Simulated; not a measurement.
# Functionals side by side, with their cost (level): ScIn₃P₄ (P-4m2, 8 atoms in the cell)

Cell: a = 4.2289 Å, b = 4.2289 Å, c = 11.9395 Å, α = 90.00°, β = 90.00°, γ = 90.00°.

Program: an electronic-structure code, default PAW files made with PBE; each row names its functional.

Base settings: basis.ecutwfc = 30.9 Ry; kpoints.mp_grid.grid = 4 4 1; hamiltonian.xc = hse06; hamiltonian.pseudopotentials = {kind: paw} (the program's default PAW files); scf.occupations.method = fermi_dirac; scf.occupations.width = 0.0015 Ry.

Differences are taken from HSE06, a reference of convenience: it is no measurement, and no ranking of the functionals follows.

Core times come from one kind of shared machine and are given to one figure; runs under 30 s give none.

The starting cell comes from a database of computed structures (which also holds hypothetical and non-ambient phases and stackings), without a prior relaxation at this level. Its lattice was rescaled by a random factor within 2.5 % of one. The program's pressure includes its estimate of the finite-basis (Pulay) stress. Another mesh or the band path of this cell gives a smaller gap, so this value is not converged in the mesh.

```csv
level,gap on the mesh less reference (eV),pressure less reference (GPa),largest difference in the force on any atom (eV/Å),core time / reference (rough)
PBEsol,-0.841,-0.79,0.086,–
PBE0,0.652,-0.20,0.008,0.9
HSE06,0.000,0.00,0.000,1
```

Keys are those of the program.
